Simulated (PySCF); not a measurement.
Gas-phase reaction: 3 SiH₂ + 3 H₂ + C₃H₆ (cyclic) → 3 CH₃SiH₃

Computed with PySCF and rigid-rotor harmonic-oscillator thermochemistry at 1 bar. † marks an energy on the PBE0/def2-TZVP geometry and frequencies; other levels use their own. MP2 and CCSD(T) freeze the core. 6-31G* has spherical d functions here. All species are closed-shell singlets. B3LYP is the form with VWN-RPA correlation. MP2 isn't extrapolated to the basis-set limit; its ΔH°(298 K) is -954.9 kJ in def2-SVP and -977.0 kJ in def2-TZVPP. CCSD(T) isn't extrapolated to the basis-set limit; its ΔH°(298 K) is -902.0 kJ in def2-SVP and -930.6 kJ in def2-TZVPP. The harmonic model lacks anharmonicity and excited electronic states, which grow with temperature; levels with a mode under 35 cm⁻¹ are left out. Internal rotation in CH₃SiH₃ is treated as a harmonic vibration of one conformer, which makes the entropy rough.

| level | ΔE electronic, kJ | ΔH°(298 K), kJ | ΔS°(298 K), J/K | ΔG°(1400 K), kJ |
|---|---|---|---|---|
| B3LYP/6-31G* | -976 | -905 | -484 | -215 |
| B3LYP/def2-TZVP† | -984 | -917 | -484 | -228 |
| CCSD(T)/def2-TZVPP† | -998 | -931 | -484 | -242 |
| HF/def2-TZVP† | -1004 | -936 | -484 | -248 |
| M06-2X/def2-TZVP† | -987 | -919 | -484 | -230 |
| MP2/def2-SVP† | -1022 | -955 | -484 | -266 |
| MP2/def2-TZVPP† | -1045 | -977 | -484 | -288 |
| PBE0/def2-QZVP† | -1045 | -977 | -484 | -288 |
| r2SCAN/def2-TZVP† | -1069 | -1001 | -484 | -313 |
| LDA/def2-TZVP† | -1107 | -1039 | -484 | -351 |
| ωB97X-V/def2-TZVP† | -1047 | -979 | -484 | -290 |
ΔH° is lowest at LDA/def2-TZVP† and highest at B3LYP/6-31G*. No reference value is set beside these.
